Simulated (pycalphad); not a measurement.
**Effect of Al content in Cu-Al**

All values are pycalphad results on the COST 507 light-alloy database (1999) (1 atm), not direct measurements. These are 1990s assessments: newer ones move some temperatures and phases. Amounts are mole fractions of atoms. Diffusion is slow at the low end, where real alloys seldom reach equilibrium.

```csv
alloy,liquidus (K),first solid,solidus (K),phases at 650 K
Cu-21Al (at.%),1317,BCC_A2,1315,"FCC_A1 0.79, GAMMA_D83 0.21"
Cu-63Al (at.%),935,ALCU_EPSILON,869,"ALCU_THETA 0.78, ALCU_ETA 0.22"
Cu-84Al (at.%),832,FCC_A1,821,"FCC_A1 0.52, ALCU_THETA 0.48"
```

Database names, with the compositions (at.%) that they take in these runs: GAMMA_D83: Cu 69 Al 31; ALCU_EPSILON: Cu 54 Al 46; ALCU_THETA: Al 67 Cu 32; ALCU_ETA: Cu 50 Al 49. FCC_A1 is fcc; BCC_A2 is bcc.
